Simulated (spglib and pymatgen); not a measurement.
## BaCu₅AgP₂ in P4/mmm

Space group P4/mmm (No. 123); a = 4.112 Å, b = 4.112 Å, c = 9.207 Å, α = 90.00°, β = 90.00°, γ = 90.00°

| atom | site | symmetry | x | y | z |
|---|---|---|---|---|---|
| Ba | 1d | 4/mmm | 0.5000 | 0.5000 | 0.5000 |
| Cu | 4i | 2mm. | 0.0000 | 0.5000 | 0.1885 |
| Cu | 1a | 4/mmm | 0.0000 | 0.0000 | 0.0000 |
| Ag | 1c | 4/mmm | 0.5000 | 0.5000 | 0.0000 |
| P | 2g | 4mm | 0.0000 | 0.0000 | 0.2984 |

Question: Generate every atomic position in the conventional cell.

Answer: 9 atoms, in fractional coordinates:

```json
[
 {"atom": "Ba", "x": "0.5000", "y": "0.5000", "z": "0.5000"},
 {"atom": "Cu", "x": "0.0000", "y": "0.5000", "z": "0.1885"},
 {"atom": "Cu", "x": "0.0000", "y": "0.5000", "z": "0.8115"},
 {"atom": "Cu", "x": "0.5000", "y": "0.0000", "z": "0.1885"},
 {"atom": "Cu", "x": "0.5000", "y": "0.0000", "z": "0.8115"},
 {"atom": "Cu", "x": "0.0000", "y": "0.0000", "z": "0.0000"},
 {"atom": "Ag", "x": "0.5000", "y": "0.5000", "z": "0.0000"},
 {"atom": "P", "x": "0.0000", "y": "0.0000", "z": "0.2984"},
 {"atom": "P", "x": "0.0000", "y": "0.0000", "z": "0.7016"}
]
```

Structure: Materials Project mp-1214413, relaxed with DFT. Worked out with spglib and pymatgen to 0.01 Å.
